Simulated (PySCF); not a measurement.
Gas-phase reaction: 3 HPO2 = 2 PO2 + O2 + PH3

Computed with PySCF (xtb for GFN2) and rigid-rotor harmonic-oscillator thermochemistry at 1 bar. † marks an energy on the PBE0/def2-TZVP geometry and frequencies; other levels use their own. CCSD(T) freezes the core. 6-31G* has spherical d functions here. Open shells (unrestricted): PO2 (multiplicity 2), O2 (multiplicity 3); the rest are closed-shell singlets. GFN2 has no spin-polarisation term. B3LYP is the form with VWN-RPA correlation. HPO2: computed as isolated molecules; such fragments, hydroxides, amides, oligomers or adducts are transient or little studied in the gas. CCSD(T) isn't extrapolated to the basis-set limit.

```
level              ΔH°(298 K), kJ
-----------------  --------------
B3LYP/6-31G*                  675
CCSD(T)/def2-SVP†             ___
GFN2-xTB                      ___
HF/6-31G*                     646
r2SCAN/def2-TZVP†             696
```

Question: Complete the blanks.

Answer: 
- CCSD(T)/def2-SVP†, ΔH°(298 K), kJ: 707
- GFN2-xTB, ΔH°(298 K), kJ: 1127
